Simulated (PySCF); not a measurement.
Gas-phase reaction: trisilylamine + H3SiNH2 ⇌ 2 HSiNH2 + 2 SiH4

Computed with PySCF and rigid-rotor harmonic-oscillator thermochemistry at 1 bar. † marks an energy on the PBE0/def2-TZVP geometry and frequencies; other levels use their own. MP2 and CCSD(T) freeze the core. All species are closed-shell singlets. B3LYP is the form with VWN-RPA correlation. H3SiNH2, HSiNH2: computed as isolated molecules; such fragments, hydroxides, amides, oligomers or adducts are transient or little studied in the gas. MP2 isn't extrapolated to the basis-set limit; its ΔH°(298 K) is 402.6 kJ in def2-SVP and 438.4 kJ in def2-TZVPP. CCSD(T) isn't extrapolated to the basis-set limit. The harmonic model lacks anharmonicity and excited electronic states, which grow with temperature; levels with a mode under 35 cm⁻¹ are left out. Internal rotation in trisilylamine, H3SiNH2, HSiNH2 is treated as a harmonic vibration of one conformer, which makes the entropy rough.

ΔH° and ΔS° at 298 K: B3LYP/def2-TZVP† 363 kJ, 269 J/K; BLYP/def2-TZVP† 322 kJ, 269 J/K; CCSD(T)/def2-SVP† 364 kJ, 269 J/K; HF/def2-TZVP† 408 kJ, 269 J/K; MP2/def2-TZVPP† 438 kJ, 269 J/K; PBE/def2-SVP 345 kJ, 262 J/K.

With the heat capacities included, give log10 K (1 bar) at 1000, 1400, 1600, 2000, 2500 K from B3LYP/def2-TZVP†, BLYP/def2-TZVP†, CCSD(T)/def2-SVP†, HF/def2-TZVP†, MP2/def2-TZVPP†, PBE/def2-SVP.


```
T (K)  B3LYP/def2-TZVP†  BLYP/def2-TZVP†  CCSD(T)/def2-SVP†  HF/def2-TZVP†  MP2/def2-TZVPP†  PBE/def2-SVP
-----  ----------------  ---------------  -----------------  -------------  ---------------  ------------
1000               -5.4             -3.3               -5.5           -7.8             -9.4          -4.9
1400               -0.4              1.1               -0.4           -2.1             -3.2          -0.1
1600                1.1              2.5                1.1           -0.4             -1.3           1.3
2000                3.2              4.3                3.2            2.0              1.2           3.2
2500                4.7              5.6                4.7            3.8              3.2           4.7
```
